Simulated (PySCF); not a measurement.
Gas-phase reaction: WOF4 + 4 ClF ⇌ WOCl4 + 4 F2

Computed with PySCF and rigid-rotor harmonic-oscillator thermochemistry at 1 bar. † marks an energy on the PBE0/def2-TZVP geometry and frequencies. CCSD(T) freezes the core. All species are closed-shell singlets. B3LYP is the form with VWN-RPA correlation. W: scalar-relativistic def2 core potential, no spin-orbit coupling. CCSD(T) isn't extrapolated to the basis-set limit. The harmonic model lacks anharmonicity and excited electronic states, which grow with temperature; levels with a mode under 35 cm⁻¹ are left out. Soft modes under 120 cm⁻¹ make the harmonic entropy rough for WOF4, WOCl4. Warning, large T1 diagnostic: WOCl4, WOF4 (CCSD(T)/def2-SVP†).

```
level               ΔE electronic, kJ  ΔH°(298 K), kJ  ΔS°(298 K), J/K  ΔG°(1600 K), kJ
------------------  -----------------  --------------  ---------------  ---------------
B3LYP/def2-TZVP†                 1049            1049              -14             1069
BLYP/def2-TZVP†                  1017            1017              -14             1037
CCSD(T)/def2-SVP†                 944             943              -14              963
HF/def2-TZVP†                    1163            1162              -14             1182
M06-2X/def2-TZVP†                1076            1076              -14             1096
PBE/def2-TZVP†                    979             978              -14              998
LDA/def2-TZVP†                   1026            1026              -14             1046
ωB97M-V/def2-TZVP†               1045            1045              -14             1064
```
ΔH° is lowest at CCSD(T)/def2-SVP† and highest at HF/def2-TZVP†. No reference value is set beside these.
